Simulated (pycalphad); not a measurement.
CALPHAD calculation (pycalphad, COST 507 light-alloy database (1999)), 1 atm. These are 1990s assessments: newer ones move some temperatures and phases. Kinetics are ignored, which matters at the lower temperatures.

Problem. How does the equilibrium phase assembly of Al-0.66Mg-1.54Cu (at.%) change on cooling from 1100 K to 380 K?

Solution. 
| T (K) | phases above | phases below |
|---|---|---|
| 921.2 | LIQUID | FCC_A1 + LIQUID |
| 842.1 | FCC_A1 + LIQUID | FCC_A1 |
| 756.8 | FCC_A1 | ALCU_THETA + FCC_A1 |
| 582.2 | ALCU_THETA + FCC_A1 | ALCU_THETA + FCC_A1 + SPHASE |
Changes were sought between steps of 40 K, so a narrower field can be missed.

Database names, with the compositions (at.%) that they take in these runs: ALCU_THETA: Al 67 Cu 32; SPHASE: Al 50 Mg 25 Cu 25. FCC_A1 is fcc.
